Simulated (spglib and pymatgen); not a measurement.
## RbPSe₆: a form to analyse

Space group Pca2₁ (No. 29); a = 12.0580 Å, b = 6.9739 Å, c = 11.6425 Å, α = β = γ = 90.00°

```csv
atom,site,symmetry,x,y,z
Rb,4a,1,0.1296,0.6850,0.1295
P,4a,1,0.3323,0.2821,0.3156
Se,4a,1,0.3598,0.0773,0.1801
Se,4a,1,0.4116,0.1810,0.4867
Se,4a,1,0.5977,0.2398,0.4392
Se,4a,1,0.3708,0.4436,0.0147
Se,4a,1,0.1482,0.2488,0.3488
Se,4a,1,0.3755,0.5774,0.2873
```

Primitive lattice vectors (Å):
```
12.0580   0.0000   0.0000
 0.0000   6.9739   0.0000
 0.0000   0.0000  11.6425
```

Task: Compute the reciprocal basis b1, b2, b3 (a_i·b_j = 2π δ_ij).

Result: rows in 1/Å:
```
0.5211  0.0000  0.0000
0.0000  0.9010  0.0000
0.0000  0.0000  0.5397
```

Zone volume 0.2534 Å⁻³.

Task: How many irreducible k-points remain of a Γ-centred 4×8×4 mesh, with time reversal?

Result: 45 of 128.

The structure is the DFT-relaxed one (GGA, GGA+U or r2SCAN) of Materials Project entry mp-17945. Analysis: spglib and pymatgen, 0.01 Å.
